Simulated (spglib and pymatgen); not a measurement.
Consider the following.

```
CELL_PARAMETERS angstrom
      4.99760     0.00000     0.00000
     -2.49880     4.32805     0.00000
      0.00000     0.00000     4.11576
ATOMIC_POSITIONS crystal
  Fe 0.50000 0.00000 0.00000
  Fe 0.50000 0.50000 0.00000
  Fe 0.00000 0.50000 0.00000
  Ge 0.00000 0.00000 0.00000
  Ge 0.33333 0.66667 0.50000
  Ge 0.66667 0.33333 0.50000
```

Q: Determine the space group and list the independent atoms.

A: Hexagonal, point group 6/mmm, Pearson symbol hP6; the primitive cell holds 6 atoms. Sites, in one of the equivalent choices of origin:

Space group P6/mmm (No. 191); a = 4.9976 Å, b = 4.9976 Å, c = 4.1158 Å, α = 90.00°, β = 90.00°, γ = 120.00°

| atom | site | symmetry | x | y | z |
|---|---|---|---|---|---|
| Fe | 3f | mmm | 0.0000 | 0.5000 | 0.0000 |
| Ge | 1a | 6/mmm | 0.0000 | 0.0000 | 0.0000 |
| Ge | 2d | -6m2 | 0.3333 | 0.6667 | 0.5000 |

Structure: Materials Project mp-22478, relaxed with DFT. Analysis: spglib and pymatgen, 0.01 Å.
